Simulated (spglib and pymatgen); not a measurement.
Film: La2Pd2Pb, P4/mbm (No. 127), a = b = 8.0794 Å, c = 3.8778 Å, α = β = γ = 90.00°.

Substrate: GaAs, F-43m (No. 216), a = b = c = 5.7502 Å, α = β = γ = 90.00°; face (110).

Task: Find a small coincidence cell for low-index faces of La2Pd2Pb on GaAs (110), and its misfit.

Result: One answer among several that fit: lattice matching after Zur and McGill, cells up to 250 Å², about 3 % in length and 1 % in angle, strain as put on the film; geometry alone, chemistry at the interface ignored.

| film face | film meshes | substrate meshes | area (Å²) | side 1 (Å) | side 2 (Å) | angle (°) | strain 1 (%) | strain 2 (%) |
|---|---|---|---|---|---|---|---|---|
| (001) | none | – | – | – | – | – | – | – |
| (100) | 3 | 4 | 93.5 | 8.13 | 11.50 | 90.0 | +0.7 | -1.1 |
| (110) | none | – | – | – | – | – | – | – |
| (101) | none | – | – | – | – | – | – | – |

GaAs: Coordinates from mp-2534 of the Materials Project (computed, not measured).

Coordinates from mp-20301 of the Materials Project (computed, not measured). By spglib and pymatgen, symprec 0.01 Å.
